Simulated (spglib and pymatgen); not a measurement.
Space group I4/mmm (No. 139); a = b = 4.309 Å, c = 10.112 Å, α = β = γ = 90.00°

```
atom  site  symmetry       x       y       z
----  ----  --------  ------  ------  ------
Ca      2a     4/mmm  0.0000  0.0000  0.0000
Ge      4e       4mm  0.0000  0.0000  0.3762
Pd      4d      -4m2  0.0000  0.5000  0.2500
```

### Question
Describe the stacking of atomic layers parallel to (101) and the surface mesh of an ideal cut.

### Answer
Surface mesh 4.309 Å × 5.903 Å, angle 111.4°, area 23.68 Å². The stacking repeats (up to a lateral shift) every 3.964 Å. Layers (atoms within 0.1 Å grouped), per mesh:

```json
[
 {"layer": "1", "height (Å)": "0.00", "atoms": "Pd", "gap to next (Å)": "0.50"},
 {"layer": "2", "height (Å)": "0.50", "atoms": "Ge", "gap to next (Å)": "0.98"},
 {"layer": "3", "height (Å)": "1.48", "atoms": "Ge", "gap to next (Å)": "0.50"},
 {"layer": "4", "height (Å)": "1.98", "atoms": "Pd", "gap to next (Å)": "0.99"},
 {"layer": "5", "height (Å)": "2.97", "atoms": "Ca", "gap to next (Å)": "0.99"}
]
```

Structure: Materials Project mp-16260, relaxed with DFT. Worked out with spglib and pymatgen to 0.01 Å.
